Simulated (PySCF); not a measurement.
All values below come from B3LYP-D3(BJ)/def2-TZVP (PySCF). All species are isolated molecules in the gas phase. One relaxed conformer stands for a flexible species; it need not be the lowest. B3LYP has the VWN-RPA correlation part, as in Gaussian. 

Reference species (SMILES): `C(C=O)=O` (O–C–C–O torsion 180°) (neutral, multiplicity 1).

- LUMO = -3.42 eV
- HOMO–LUMO gap = 4.24 eV

Changed species: `O=C=CO`.

Question: Give the shifts of the LUMO and HOMO–LUMO gap.

Answer: the LUMO increases by 1.60 eV, to -1.82 eV; the HOMO–LUMO gap rises by 0.48 eV, to 4.72 eV.
